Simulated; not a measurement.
## How a calculation on FeGe (I4_1md, 4 atoms in the cell) responds to its settings

```yaml
crystal:
  lattice:
    - [-1.61157, 1.61157, 5.45599]
    - [1.61157, -1.61157, 5.45599]
    - [1.61157, 1.61157, -5.45599]
  atoms:
    - { symbol: Fe, position: [0.75000, 0.75000, 0.00000], spin: 4.0 }
    - { symbol: Fe, position: [0.50000, 0.00000, 0.50000], spin: 4.0 }
    - { symbol: Ge, position: [0.16600, 0.16600, 0.00000] }
    - { symbol: Ge, position: [0.91600, 0.41600, 0.50000] }
```
(The spins are starting values, not results.)

Base run A: the program with PBE, self-consistent single point.

Its settings: basis.ecutwfc = 420 eV; kpoints.mp_grid.grid = 7 7 7; hamiltonian.xc = pbe; hamiltonian.pseudopotentials = {kind: paw} (the program's default PAW files); magnetization.spin_polarized = true; scf.occupations.method = gaussian; scf.occupations.width = 0.136 eV.

The starting cell was generated: these elements placed on a structure prototype, without a prior relaxation; it need not be a known phase or ordering of this composition. Its lattice was rescaled by a random factor within 2.5 % of one. The magnetic order is the one reached from the typed start; others were not searched systematically. The program's pressure includes its estimate of the finite-basis (Pulay) stress.

ΔF is the free energy per atom less that of run A. 

Run A gave: pressure (GPa) -2.97; largest force (eV/Å) 0.262; size of the net moment (μB/atom) 0.72; TS (meV/atom) 9.8; k-points 40; rough core time (s) 40.

Runs:
- B: kpoints.mp_grid.grid, scf.occupations.width = 4 4 4, 0.03 eV
- C: kpoints.mp_grid.grid, scf.occupations.width = 4 4 4, 0.1 eV
- D: kpoints.mp_grid.grid, scf.occupations.width = 4 4 4, 0.3 eV
- E: kpoints.mp_grid.grid, scf.occupations.width = 6 6 6, 0.03 eV
- F: kpoints.mp_grid.grid, scf.occupations.width = 6 6 6, 0.1 eV
- G: kpoints.mp_grid.grid, scf.occupations.width = 6 6 6, 0.3 eV
- H: kpoints.mp_grid.grid, scf.occupations.width = 7 7 7, 0.03 eV
- I: kpoints.mp_grid.grid, scf.occupations.width = 7 7 7, 0.1 eV
- J: kpoints.mp_grid.grid, scf.occupations.width = 7 7 7, 0.3 eV
- K: kpoints.mp_grid.grid, scf.occupations.width = 8 8 8, 0.03 eV
- L: kpoints.mp_grid.grid, scf.occupations.width = 8 8 8, 0.1 eV
- M: kpoints.mp_grid.grid, scf.occupations.width = 8 8 8, 0.3 eV

### Question
What does run G change against A?

### Answer
The free energy falls by 19.1 meV/atom, the pressure goes from -2.97 to -3.55 GPa, the largest force goes from 0.262 to 0.230 eV/Å and the size of the net moment goes from 0.72 to 0.67 μB/atom.

```
run  ΔF (meV/atom)  pressure (GPa)  largest force (eV/Å)  size of the net moment (μB/atom)  TS (meV/atom)  k-points  rough core time (s)
---  -------------  --------------  --------------------  --------------------------------  -------------  --------  -------------------
A             0.00           -2.97                 0.262                              0.72            9.8        40                   40
B              9.6           -5.93                 0.181                              0.49            0.5        13                   50
C              7.7           -5.88                 0.190                              0.50            4.1        13                   20
D            -12.1           -4.40                 0.214                              0.61           42.2        13                   10
E             0.06           -2.67                 0.279                              0.76            0.3        30                   30
F            -1.76           -2.72                 0.269                              0.75            4.2        30                   30
G            -19.1           -3.55                 0.230                              0.67           38.9        30                   30
H              4.6           -2.68                 0.279                              0.75            0.4        40                   40
I              2.3           -2.75                 0.271                              0.74            5.3        40                   40
J            -17.7           -3.71                 0.224                              0.66           41.0        40                   40
K              3.3           -2.55                 0.271                              0.76            0.4        59                   50
L             0.95           -3.09                 0.256                              0.72            5.4        59                   60
M            -18.4           -3.81                 0.223                              0.65           39.9        59                   50
```

Keys are those of the program.
